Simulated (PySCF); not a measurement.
Gas-phase reaction: 3 H3SiPH2 → 3 PH + c-Si3H6 + 6 H

Method: PySCF energies (xtb for GFN2) plus ideal-gas RRHO corrections (1 bar). † marks an energy on the PBE0/def2-TZVP geometry and frequencies; other levels use their own. MP2 and CCSD(T) freeze the core. Open shells (unrestricted): PH (multiplicity 3), H (multiplicity 2); the rest are closed-shell singlets. GFN2 has no spin-polarisation term. c-Si3H6: computed as isolated molecules; such fragments, hydroxides, amides, oligomers or adducts are transient or little studied in the gas. MP2 isn't extrapolated to the basis-set limit. CCSD(T) isn't extrapolated to the basis-set limit.

```json
[
 {"level": "BLYP/def2-TZVP†", "ΔH°(298 K), kJ": "2132"},
 {"level": "CCSD(T)/def2-TZVPP†", "ΔH°(298 K), kJ": "2134"},
 {"level": "GFN2-xTB", "ΔH°(298 K), kJ": "?"},
 {"level": "MP2/def2-SVP†", "ΔH°(298 K), kJ": "1969"},
 {"level": "r2SCAN/def2-TZVP†", "ΔH°(298 K), kJ": "?"},
 {"level": "ωB97M-V/def2-TZVP†", "ΔH°(298 K), kJ": "?"}
]
```

Task: Fill in the missing entries.

Result: 
- GFN2-xTB, ΔH°(298 K), kJ: 2742
- r2SCAN/def2-TZVP†, ΔH°(298 K), kJ: 2130
- ωB97M-V/def2-TZVP†, ΔH°(298 K), kJ: 2208
